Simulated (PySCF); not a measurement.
Gas-phase reaction: H₂Se + 2 C₃H₈ → Se(CH₃)₂ + 2 C₂H₆

Computed with PySCF (xtb for GFN2) and rigid-rotor harmonic-oscillator thermochemistry at 1 bar. † marks an energy on the PBE0/def2-TZVP geometry and frequencies; other levels use their own. CCSD(T) freezes the core. All species are closed-shell singlets. Se: all electrons, no relativistic terms. CCSD(T) isn't extrapolated to the basis-set limit; its ΔH°(298 K) is 46.4 kJ in def2-SVP and 15.0 kJ in def2-TZVPP. The harmonic model lacks anharmonicity and excited electronic states, which grow with temperature; levels with a mode under 35 cm⁻¹ are left out. Internal rotation in C₃H₈, Se(CH₃)₂, C₂H₆ is treated as a harmonic vibration of one conformer, which makes the entropy rough.

ΔH° and ΔS° at 298 K: BLYP/def2-TZVP† 5 kJ, -1 J/K; CCSD(T)/def2-SVP† 46 kJ, -1 J/K; GFN2-xTB 35 kJ, 1 J/K.

**Question.** With the heat capacities included, give log10 K (1 bar) at 500, 600, 1000, 1400, 2500 K from BLYP/def2-TZVP†, CCSD(T)/def2-SVP†, GFN2-xTB.

**Answer.** 
```tsv
T (K)	BLYP/def2-TZVP†	CCSD(T)/def2-SVP†	GFN2-xTB
500	-0.6	-4.9	-3.6
600	-0.5	-4.1	-3.0
1000	-0.3	-2.4	-1.7
1400	-0.2	-1.8	-1.2
2500	-0.2	-1.1	-0.7
```
